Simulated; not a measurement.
**Volume per atom (Å³) in related cells**

A. SnPS3 (Pc)
B. SnPS3 (P2₁/c)

Plane-wave PAW calculations with the program, its default PAW set. Each column's cells are at rest at that level. Cells are local rest points, mostly with their start's symmetry. Larger cells are relaxed from a start prepared with the learned potential CHGNet, on a coarser mesh till forces fall under 0.03 eV/Å, which some starts already meet.

```csv
cell,PBE+D3(BJ)
A,22.08
B,22.02
```

With PBE+D3(BJ) the value of A exceeds that of B by 0.06 Å³.
